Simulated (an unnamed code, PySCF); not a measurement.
Molecule: C2H2Cl2, net charge 0, singlet state. SMILES: C=C(Cl)Cl
Geometry from a B3LYP-D3(BJ)/def2-TZVP (unnamed code) optimisation:
```
C
C 1 1.3223
H 2 1.0798 1 120.43
H 2 1.0798 3 119.14 1 -180.00
Cl 1 1.7316 2 122.87 3 0.00
Cl 1 1.7316 2 122.87 3 -180.00
```
Charge 0, spin multiplicity 1.

Quantity: atomisation energy (electronic, to ground-state atoms), in eV. Valence correlation only, unless marked. Open shells are spin-unrestricted. No spin-orbit coupling. No relativistic terms. The coupled-cluster limit lacks core correlation, which all-electron functionals hold. CBS marks a two-point X^-3 extrapolation of the correlation energy; Hartree-Fock from the larger set.

The Hartree-Fock reference is unstable (checked in the largest basis), which strains HF and MP2. 

```tsv
level	program	atomisation energy (eV)
SVWN5/def2-TZVPD	unnamed code	[?]
BLYP-D3(BJ)/def2-TZVPD	unnamed code + dftd3	22.54
BLYP-D4/def2-TZVPD	unnamed code + dftd4	22.55
revPBE-D3(BJ)/def2-TZVPD	unnamed code + dftd3	22.79
B97M-V/def2-TZVPD	unnamed code	22.71
PBE0/def2-TZVP	unnamed code	22.78
BHLYP-D3(BJ)/def2-TZVPD	unnamed code + dftd3	21.54
TPSSh-D4/def2-TZVPD	PySCF + dftd4	[?]
LC-wPBE-D3(BJ)/def2-TZVPD	unnamed code + dftd3	22.55
wB97M-V/def2-TZVPD	unnamed code	22.63
wB97X-V/def2-TZVPD	unnamed code	22.52
wB97X/def2-TZVPD	unnamed code	[?]
SCS-MP2/aug-cc-pV(D+d)Z	unnamed code	21.12
SCS-MP2/cc-pV(D+d)Z	unnamed code	20.82
SCS-MP2/aug-cc-pV(T+d)Z	unnamed code	22.29
CCSD/6-31G	unnamed code	18.09
CCSD/aug-cc-pV(D+d)Z	unnamed code	20.36
CCSD/cc-pV(T+d)Z	unnamed code	[?]
CCSD(T)/CBS(cc-pV(T+d)Z,cc-pV(Q+d)Z)	unnamed code	22.51
```

Question: Some entries are withheld; supply them.

Answer: 
- SVWN5/def2-TZVPD, atomisation energy (eV): 26.61
- TPSSh-D4/def2-TZVPD, atomisation energy (eV): 22.65
- wB97X/def2-TZVPD, atomisation energy (eV): 22.48
- CCSD/cc-pV(T+d)Z, atomisation energy (eV): 21.24
